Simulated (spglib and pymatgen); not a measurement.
```cif
data_As2Nd2Pd2
_chemical_formula_sum 'Nd2 As2 Pd2'
_space_group_name_H-M_alt 'P63/mmc'
_space_group_IT_number 194
_space_group_name_Hall '-P 6c 2c'
_cell_length_a 4.36153
_cell_length_b 4.36153
_cell_length_c 7.83037
_cell_angle_alpha 90.000
_cell_angle_beta 90.000
_cell_angle_gamma 120.000
loop_
_atom_site_label
_atom_site_type_symbol
_atom_site_symmetry_multiplicity
_atom_site_Wyckoff_symbol
_atom_site_fract_x
_atom_site_fract_y
_atom_site_fract_z
_atom_site_occupancy
Nd1 Nd 2 a 0.00000 0.00000 0.00000 1
As1 As 2 d 0.66667 0.33333 0.25000 1
Pd1 Pd 2 c 0.33333 0.66667 0.25000 1
```

**Question.** Describe the stacking of atomic layers parallel to (101) and the surface mesh of an ideal cut.

**Answer.** Surface mesh 4.362 Å × 8.963 Å, angle 104.1°, area 37.92 Å². The stacking repeats (up to a lateral shift) every 3.402 Å. Layers (atoms within 0.1 Å grouped), per mesh:

```csv
layer,height (Å),atoms,gap to next (Å)
1,0.00,As,0.28
2,0.28,Nd,0.28
3,0.57,As,1.13
4,1.70,Pd,0.28
5,1.98,Nd,0.28
6,2.27,Pd,1.13
```

Structure: Materials Project mp-8949, relaxed with DFT. Analysis: spglib and pymatgen, 0.01 Å.
